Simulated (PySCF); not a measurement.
Gas-phase reaction: 2 GeHCl + 2 H = GeH2Cl2 + GeH2

Method: PySCF energies plus ideal-gas RRHO corrections (1 bar). † marks an energy on the PBE0/def2-TZVP geometry and frequencies; other levels use their own. CCSD(T) freezes the core. 6-31G* has spherical d functions here. Open shells (unrestricted): H (multiplicity 2); the rest are closed-shell singlets. Ge: all electrons, no relativistic terms. GeHCl, GeH2: computed as isolated molecules; such fragments, hydroxides, amides, oligomers or adducts are transient or little studied in the gas. CCSD(T) isn't extrapolated to the basis-set limit; its ΔH°(298 K) is -495.7 kJ in def2-SVP and -512.8 kJ in def2-TZVPP. The harmonic model lacks anharmonicity and excited electronic states, which grow with temperature; levels with a mode under 35 cm⁻¹ are left out.

```
level                ΔE electronic, kJ  ΔH°(298 K), kJ  ΔS°(298 K), J/K  ΔG°(800 K), kJ
-------------------  -----------------  --------------  ---------------  --------------
BLYP/def2-TZVP†                   -480            -448             -237            -253
CCSD(T)/def2-TZVPP†               -544            -513             -237            -318
HF/6-31G*                         -432            -398             -239            -201
HF/def2-TZVP†                     -439            -408             -237            -213
PBE0/def2-TZVP                    -515            -483             -237            -288
ωB97X-V/def2-TZVP†                -539            -508             -237            -313
```
ΔH° is lowest at CCSD(T)/def2-TZVPP† and highest at HF/6-31G*. No reference value is set beside these.
